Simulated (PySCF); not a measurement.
Gas-phase reaction: 2 Li2 + 2 HBr → Li2Br2 + 2 LiH

Method: PySCF energies plus ideal-gas RRHO corrections (1 bar). † marks an energy on the PBE0/def2-TZVP geometry and frequencies; other levels use their own. MP2 and CCSD(T) freeze the core. 6-31G* has spherical d functions here. All species are closed-shell singlets. B3LYP is the form with VWN-RPA correlation. For Li the outer core is correlated in a valence basis, which is rough. Br: all electrons, no relativistic terms. MP2 isn't extrapolated to the basis-set limit. CCSD(T) isn't extrapolated to the basis-set limit.

| level | ΔH°(298 K), kJ |
|---|---|
| B3LYP/6-31G* | -584 |
| CCSD(T)/def2-TZVPP† | -535 |
| HF/6-31G* | (withheld) |
| M06-2X/def2-TZVP† | -580 |
| MP2/def2-SVP† | -569 |
| MP2/def2-TZVPP† | -570 |
| PBE/def2-SVP | (withheld) |
| PBE/def2-TZVP† | (withheld) |
| PBE0/def2-QZVP† | (withheld) |
| PBE0/def2-SVP† | -565 |
| r2SCAN/def2-TZVP† | -581 |

Some entries are withheld; supply them.


- HF/6-31G*, ΔH°(298 K), kJ: -567
- PBE/def2-SVP, ΔH°(298 K), kJ: -552
- PBE/def2-TZVP†, ΔH°(298 K), kJ: -530
- PBE0/def2-QZVP†, ΔH°(298 K), kJ: -551
